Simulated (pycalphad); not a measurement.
Source of the numbers: pycalphad with the COST 507 light-alloy database (1999); pressure 1 atm. The database dates from 1999; later assessments differ in places, in temperatures and in the compounds included. Phase fractions are per mole of atoms.

### Question
Give the equilibrium state of Cu-58.2Cr (at.%) at 1227 °C.

### Answer
```
T = 1500.00 K, P = 101325 Pa, N = 1 mol of atoms
G = -74890 J/mol, H = 42507 J/mol, S = 78.26 J/(mol K)  (SER reference)
chemical potentials (J/mol): Cu -83865, Cr -68444
phase             fraction      x(Cu)      x(Cr)
BCC_A2              0.5650   7.91e-08     1.0000
LIQUID              0.4350     0.9609     0.0391
```

### Question
Give the equilibrium state of Cu-58.2Cr (at.%) at 627 °C.

### Answer
```
T = 900.00 K, P = 101325 Pa, N = 1 mol of atoms
G = -34887 J/mol, H = 16177 J/mol, S = 56.74 J/(mol K)  (SER reference)
chemical potentials (J/mol): Cu -39954, Cr -31248
phase             fraction      x(Cu)      x(Cr)
BCC_A2              0.5820   1.68e-12     1.0000
FCC_A1              0.4180     0.9999    0.00011
```

FCC_A1 is fcc; BCC_A2 is bcc.
